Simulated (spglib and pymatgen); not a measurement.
## SrRuO3 in Pm-3m

Space group Pm-3m (No. 221); a = 3.987 Å, b = 3.987 Å, c = 3.987 Å, α = 90.00°, β = 90.00°, γ = 90.00°

| atom | site | symmetry | x | y | z |
|---|---|---|---|---|---|
| Sr | 1b | m-3m | 0.5000 | 0.5000 | 0.5000 |
| Ru | 1a | m-3m | 0.0000 | 0.0000 | 0.0000 |
| O | 3d | 4/mm.m | 0.0000 | 0.0000 | 0.5000 |

In a 2×2×2 supercell of the conventional cell, repeated periodically, the Sr atom at (0.5000, 0.5000, 0.5000) of the first cell is replaced by Sc; no atom relaxes.

Problem. What space group results, and how do the sites split?

Solution. Cubic, point group m-3m (order 48, from 48), Pearson symbol cP40. Sites in one of the equivalent settings:

Space group Pm-3m (No. 221); a = b = c = 7.9745 Å, α = β = γ = 90.00°

| atom | site | symmetry | x | y | z |
|---|---|---|---|---|---|
| Sc | 1a | m-3m | 0.0000 | 0.0000 | 0.0000 |
| Sr | 3d | 4/mm.m | 0.0000 | 0.0000 | 0.5000 |
| Sr | 3c | 4/mm.m | 0.0000 | 0.5000 | 0.5000 |
| Sr | 1b | m-3m | 0.5000 | 0.5000 | 0.5000 |
| Ru | 8g | .3m | 0.2500 | 0.2500 | 0.2500 |
| O | 12i | m.m2 | 0.0000 | 0.2500 | 0.2500 |
| O | 12j | m.m2 | 0.2500 | 0.2500 | 0.5000 |

Coordinates from mp-4346 of the Materials Project (computed, not measured). By spglib and pymatgen, symprec 0.01 Å.
